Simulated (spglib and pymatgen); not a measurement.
```cif
data_Ce4Fe36Si16
_chemical_formula_sum 'Ce4 Fe36 Si16'
_space_group_name_H-M_alt 'I4/mcm'
_space_group_IT_number 140
_space_group_name_Hall '-I 4 2c'
_cell_length_a 7.79186
_cell_length_b 7.79186
_cell_length_c 11.54159
_cell_angle_alpha 90.000
_cell_angle_beta 90.000
_cell_angle_gamma 90.000
loop_
_atom_site_label
_atom_site_type_symbol
_atom_site_symmetry_multiplicity
_atom_site_Wyckoff_symbol
_atom_site_fract_x
_atom_site_fract_y
_atom_site_fract_z
_atom_site_occupancy
Ce1 Ce 4 a 0.00000 0.00000 0.25000 1
Fe1 Fe 16 k 0.20072 0.06674 0.00000 1
Fe2 Fe 16 l 0.37602 0.12398 0.17891 1
Fe3 Fe 4 d 0.00000 0.50000 0.00000 1
Si1 Si 16 l 0.17139 0.32861 0.12095 1
```

### Question
Do the factor-group analysis of the Γ-point phonons.

### Answer
Point group 4/mmm, 28 atoms in the primitive cell, 84 modes. Γ = 6A1g + 5A2g + 4B1g + 6B2g + 9Eg + 3A1u + 7A2u + 6B1u + 3B2u + 13Eu. Acoustic: A2u + Eu. IR active: 6A2u + 12Eu. Raman active: 6A1g + 4B1g + 6B2g + 9Eg. Silent: 5A2g + 3A1u + 6B1u + 3B2u. (Labels as in phonopy's character tables, standard setting.)

Structure: Materials Project mp-1193262, relaxed with DFT. Worked out with spglib and pymatgen to 0.01 Å.
